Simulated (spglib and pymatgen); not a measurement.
# TiNbC₂: a form to analyse

An unreduced description of a crystal follows.

```xyz
8
Lattice="-1.5652 -0.9037 10.1934 0.0000 1.8074 10.1934 -3.1304 0.0000 0.0000" Properties=species:S:1:pos:R:3 pbc="T T T"
C     -1.7196    -0.2774     9.1935
C     -3.2848     0.6263    14.2902
C     -3.2848     0.6263     6.7193
C     -1.7196     1.5300    11.8160
Nb    -1.7196    -0.2774     5.4080
Nb    -3.2848     0.6263    10.5047
Ti    -3.2848     0.6263    18.1497
Ti    -1.7196    -0.2774    13.0530
```

Problem. Reduce this cell to its standard setting and name the space group.

Solution. Trigonal, point group -3m, Pearson symbol hR4; the primitive cell holds 4 atoms. Sites, in one of the equivalent choices of origin:

Space group R-3m, hexagonal axes (No. 166); a = b = 3.1304 Å, c = 15.2901 Å, α = β = 90.00°, γ = 120.00°

| atom | site | symmetry | x | y | z |
|---|---|---|---|---|---|
| Ti | 3b | -3m | 0.0000 | 0.0000 | 0.5000 |
| Nb | 3a | -3m | 0.0000 | 0.0000 | 0.0000 |
| C | 6c | 3m | 0.0000 | 0.0000 | 0.2476 |

Structure: Materials Project mp-1216707, relaxed with DFT. Analysis: spglib and pymatgen, 0.01 Å.
